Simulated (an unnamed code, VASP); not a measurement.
## Hf2As2S in two plane-wave programs

Wanted: the spread between two codes on one cell, functional and k mesh. The cell is generated by rule, not measured, and may not be a known phase. The cell is taken from a series of runs on this material, whose earlier steps may have relaxed, scaled, displaced or heated it; both programs get it as it stands.

Main program and level: unnamed code; plane waves, with VASP 6.6.1 beside it; PBE with D3(BJ).

The structure was built from a prototype and need not be the compound's stable phase.

### Step 1. Set-up

Symmetry: P-3m1, No. 164, trigonal system. The conventional cell has a = 3.679 Å, b = 3.679 Å, c = 9.112 Å, α = 90.00°, β = 90.00°, γ = 120.00°. Nearest to Hf lie 3 As at 2.60 Å and 3 S at 2.69 Å. S has 6 Hf at 2.69 Å nearest. As has 3 Hf at 2.60 Å nearest. Farther neighbours and most contacts between anions are not listed.

### Step 2. The unnamed code: zone-centre phonons, PBE with D3(BJ)

The unnamed code runs on its default PAW (the set named soft_2) files.

Second derivatives magnify differences that forces hide, and they need a tight electronic threshold.

The input, input.yaml:

```yaml
crystal:
  lattice:
    - [3.6789034064, 2.8272e-06, 0.0]
    - [-1.8394541516, 3.1860223945, 0.0]
    - [0.0, 0.0, 9.1122731741]
  atoms:
    - { symbol: Hf, position: [0.6666666667, 0.3333333333, 0.8182807692] }
    - { symbol: Hf, position: [0.3333333333, 0.6666666667, 0.1817192308] }
    - { symbol: S, position: [0.0, 0.0, 0.0] }
    - { symbol: As, position: [0.6666666667, 0.3333333333, 0.3464155451] }
    - { symbol: As, position: [0.3333333333, 0.6666666667, 0.6535844549] }
kpoints:
  mp_grid: { grid: [12, 12, 4] }
hamiltonian:
  xc: pbe
  dispersion: d3bj
scf:
  occupations: { method: methfessel_paxton, width: 0.2 }
output:
  eigenvalues: true
phonons:
  method: dfpt
```

On the command line:

```console
> dft run input.yaml --threads 8 --pin off --max-ram 14336MiB --backend cpu --events-out ev --progress --plain --runs-dir out
```

Numbers of over 12 decimals in the logs are rounded to 6 here.

Output:

```text
Engine: dft, x86_64-unknown-linux-gnu
Pseudopotentials: kind: paw
Pseudopotential: Hf, paw, valence charge 26, recommended cutoff 420 eV (normal), Hf.paw
Pseudopotential: S, paw, valence charge 6, recommended cutoff 420 eV (normal), S.paw
Pseudopotential: As, paw, valence charge 15, recommended cutoff 420 eV (normal), As.paw
Functional definition: PBE
  parameter kappa = 0.804
  parameter beta = 0.066725
  exchange = pbe_x(kappa = kappa, mu = beta*pi^2/3)
  correlation = pbe_c(beta = beta)
Crystal: 5 atoms, lattice volume = 106.806 Å³
Basis set: ecut = 420 eV, 2095 PW (Γ), exchange–correlation on 50×50×128 points (8 copies of the dense FFT grid, shifted against one another)
Bands: 53, of which v1, the nominal top of the filled ones, is band 44 counted from 1 (43 counted from 0)
Symmetry: 12 space group operations
k-points: 164 of 576 (irreducible under 2 space group operations, time reversal used)
Non-local potential: Hf, projectors of the file, l = 0: 3, l = 1: 2, l = 2: 2, l = 3: 3
Non-local potential: S, projectors of the file, l = 0: 2, l = 1: 2, l = 2: 2
Non-local potential: As, projectors of the file, l = 0: 2, l = 1: 2, l = 2: 3, l = 3: 1
PAW form: soft (Blöchl's): semilocal exchange-correlation on the pseudo side does not see the compensation charge
PAW one-centre angular grid: Hf, 590 points (default); XC on 64 Gauss nodes
PAW one-centre angular grid: S, 110 points (default); XC on 64 Gauss nodes
PAW one-centre angular grid: As, 590 points (default); XC on 64 Gauss nodes
Initial density: superposition of atomic densities (neutral atoms: chi_scale 0, normalization atom), corrected by the library's trained network
Initial wavefunctions: pseudopotential atomic-orbital guess
Functional: x = pbe(κ = 0.804, μ = 0.219515), c = pbe(β = 0.066725)
SCF iter   1: F=—  HF=-42062.909489 eV  |F-HF|=—  |Δ(HF+E_count)|=         —  Δρ=7.58e-3  dr2=4.88e-1  ethr=1.77e-3  ⟨swp⟩=5.4  Hψ=27959  notcnv=0
preconditioner: auto → LDOS  [metal: Δε(μ)=0.021 eV  Ē_g=11.835 eV  σ=0.200 eV  W_gap=0.09  n_scr=36 (ndim 8)  ℏωp=25.9 eV  f_vac=0.031  D(μ)=0.81/eV (n_scr^D=2)  β→1.0]
SCF iter   2: F=—  HF=-42063.018791 eV  |F-HF|=—  |Δ(HF+E_count)|=   1.09e-1  S|Δr|=    0.00e0  Δρ=1.35e-2  dr2=1.61e0  ethr=5.54e-4  ⟨swp⟩=2.7  Hψ=14691  notcnv=0  defer=445  recentre
SCF iter   3: F=—  HF=-42062.851160 eV  |F-HF|=—  |Δ(HF+E_count)|=   1.68e-1  S|Δr|=    0.00e0  Δρ=2.36e-3  dr2=5.16e-2  ethr=5.54e-4  ⟨swp⟩=2.1  Hψ=12180  notcnv=0  defer=249
SCF iter   4: F=—  HF=-42062.845246 eV  |F-HF|=—  |Δ(HF+E_count)|=   5.91e-3  S|Δr|=    0.00e0  Δρ=3.61e-4  dr2=1.99e-4  ethr=5.87e-5  ⟨swp⟩=1.9  Hψ=9309  notcnv=0  defer=246
SCF iter   5: F=—  HF=-42062.845203 eV  |F-HF|=—  |Δ(HF+E_count)|=   4.24e-5  S|Δr|=    0.00e0  Δρ=1.10e-4  dr2=1.04e-5  ethr=2.27e-7  ⟨swp⟩=2.0  Hψ=14523  notcnv=0  defer=246
SCF iter   6: F=—  HF=-42062.845207 eV  |F-HF|=—  |Δ(HF+E_count)|=   3.83e-6  S|Δr|=    0.00e0  Δρ=3.97e-5  dr2=1.53e-6  ethr=1.18e-8  ⟨swp⟩=2.0  Hψ=15533  notcnv=0  defer=246
SCF iter   7: F=—  HF=-42062.845206 eV  |F-HF|=—  |Δ(HF+E_count)|=   7.20e-7  S|Δr|=    0.00e0  Δρ=1.15e-5  dr2=8.17e-8  ethr=1.74e-9  ⟨swp⟩=2.0  Hψ=15882  notcnv=0  defer=417
SCF iter   8: F=—  HF=-42062.845206 eV  |F-HF|=—  |Δ(HF+E_count)|=   9.81e-8  S|Δr|=    0.00e0  Δρ=3.83e-6  dr2=7.82e-9  ethr=9.29e-11  ⟨swp⟩=2.0  Hψ=15180  notcnv=0  defer=417
SCF iter   9: F=—  HF=-42062.845206 eV  |F-HF|=—  |Δ(HF+E_count)|=   7.23e-9  S|Δr|=    0.00e0  Δρ=8.87e-7  dr2=4.14e-10  ethr=8.88e-12  ⟨swp⟩=2.0  Hψ=15200  notcnv=0  defer=417
SCF iter  10: F=—  HF=-42062.845206 eV  |F-HF|=—  |Δ(HF+E_count)|=  4.00e-10  S|Δr|=    0.00e0  Δρ=1.67e-7  dr2=1.24e-11  ethr=1.00e-12  ⟨swp⟩=2.0  Hψ=12425  notcnv=0  defer=417
SCF iter  11: F=-42062.845206 eV  HF=-42062.845206 eV  |F-HF|=1.46e-11  |Δ(HF+E_count)|=  2.91e-11  S|Δr|=    0.00e0  Δρ=4.28e-8  dr2=1.65e-12  ethr=1.00e-12  ⟨swp⟩=10.3  Hψ=43707  notcnv=0
SCF 1 converged in 11 iterations: F = -42062.845206 eV  dr2 = 1.65e-12
  greatest PAW one-centre occupation: 0.999 electrons in one spin orbital (limit 2), on the As atom at site 4 (counted from 0), in its partial waves of l = 2
DFPT response loops at Γ: preconditioner auto → Kerker (q_TF=auto, 2.642 Å⁻¹) (partly filled bands, converged f_vac=0.033); β = 1.00, the filter's whole step (`scf.mixing.beta` (0.50) is not read by the response loops under this deck's `scf.mixing.preconditioner`; to damp them name `kerker` or `kerker_dos`, under which they read `scf.mixing.beta`, and type it under 1.00, their step now; both keys bind the ground state too); Broyden in place of MSR1
SCF converged after 11 iterations
Stability not checked: this state was not tested for a lower state beside it, because cold or Methfessel-Paxton smearing, or corrected tetrahedra, fill the levels in a way that the test cannot read (fill_not_monotonic; see scf.lower_state_search)
Free energy (F): -42062.845206 eV
Harris-Foulkes:  -42062.845206 eV  (|F-HF|=1.46e-11)
Internal energy: -42062.848369 eV  (E = F + TS)
E sigma→0 (E₀):  -42062.845997 eV
Entropy (-TS):   0.003163 eV (0.633 meV/atom)
Fermi energy:    13.495365 eV
Step filling:    the computed levels leave a gap of 0.0000 eV = 0.0 smearing widths at the electron count; against every level under it full and every level over it empty, smearing changes F+E_penalty+E_count by +1.008 meV and its σ→0 estimate by +0.217 meV
--- Per-component energies (eV) ---
  E_band       = -589.063989
  E_kinetic    = 1162.753447
  E_local      = -16286.043865  (includes V_loc(G=0)·N_el)
  E_nonlocal   = -3802.348505
  E_hartree    = 7903.651828
  E_xc         = -857.162761
  E_vxc        = -780.513553  (∫ρ·V_xc dr)
  E_paw        = -18123.603438  (= ΣΔE_a)
  E_vpaw       = 3309.784826  (= ΣTr[D̂ρ^β])
  E_aug_tail   = 0.000014  (compensation charges beyond the density's cutoff)
  E_ewald      = -12058.009309
  E_disp       = -2.085781  (pairwise vdW)
  E_smearing   = 0.003163  (= −TS)
  E_closure    = 0.000000  (closes the sum)
  Σ components = -42062.845206   (vs F -42062.845206, Δ=0.00e0)
--- Band table (eV; the first three rows and the last of 164) ---
  k-point 0: bands = [... 40 lower, 12.3690, 13.3035, 13.8125, 13.8125, 14.1187, 14.2607, 14.2607, 15.5703, ... 5 higher]
  k-point 1: bands = [... 40 lower, 12.4082, 12.6692, 13.7410, 13.7410, 14.2770, 14.2770, 14.3643, 15.5196, ... 5 higher]
  k-point 2: bands = [... 40 lower, 12.4508, 12.4508, 13.6702, 13.6702, 14.2872, 14.2872, 14.5071, 15.4788, ... 5 higher]
  k-point 163: bands = [... 40 lower, 11.2897, 11.7038, 12.1376, 12.8782, 14.6328, 15.1994, 15.6873, 15.8842, ... 5 higher]
--- Phonons (Γ-DFPT): 6 representative perturbations + reference, on 164 of 576 k-points (Σ response iterations 24) ---
  k mesh reduced under 2 symmetry operations, with k and −k counted as one. Each operation leaves every solved perturbation unchanged. A smaller set is not used because it would not reduce the number of displacements times k-points to solve
  ASR residual: 5.853e-5 → 0.000e0 eV/Å²; symmetrization residual: 3.493e-4 eV/Å²
  pairwise dispersion correction: d3bj (s6 = 1.0, s8 = 0.7875, a1 = 0.4289, a2_bohr = 4.4407), with the weights of each atom's references fixed at the reference crystal's, and the forces and stress that the weights' published response gives there kept as a pressure on the atom's counted neighbours (hamiltonian.dispersion)
  ASR residual per site (eV/Å²): 3.61e-5 3.61e-5 5.85e-5 4.99e-5 4.99e-5
  Γ frequencies (cm⁻¹): 0.00 0.00 0.00 40.14 40.14 81.23 147.79 147.79 161.07 161.07 185.10 199.44 202.48 202.48 283.89
  non-analytic LO–TO correction: not included (Born effective charges unavailable; polar crystals: no LO–TO splitting at Γ)
```

Wall time 78 s (8 threads of Intel Xeon Platinum 8375C at 2.90GHz (Ice Lake), shared host); peak memory 3.1 GiB.

[end of part 1 of 2]

[Lines on the potential files, build, host, timing and source positions are cut from VASP's logs without a mark.]

[Logs are printed without paths, hosts, clocks, repeated set-up lines and the standing remarks that a program may print on its own settings, such as how far it seeks lower states.]

[Hosts, paths, dates, database ids (printed as entryN), source tags and the programs' standing remarks are cut or masked in the printed files.]

[VASP runs that did not converge can be left out without a line of their own.]
